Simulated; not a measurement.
The gradient vanishes at this geometry of [disilene]+ (point group D2h).

```xyz
6

Si    -1.1274     0.0000     0.0000
Si     1.1274     0.0000     0.0000
H     -1.8690     1.2858     0.0000
H     -1.8689    -1.2858     0.0000
H      1.8690    -1.2858     0.0000
H      1.8689     1.2858     0.0000
```
Charge +1, spin multiplicity 2.

Q: Is this stationary point a minimum or a saddle point for PBE/def2-TZVP, unrestricted as run? Give the evidence from the Hessian.

A: Minimum. Vibrational wavenumbers (cm⁻¹): 342, 345, 364, 494, 499, 579, 818, 902, 2209, 2210, 2256, 2264. At this point <S²> = 0.75.
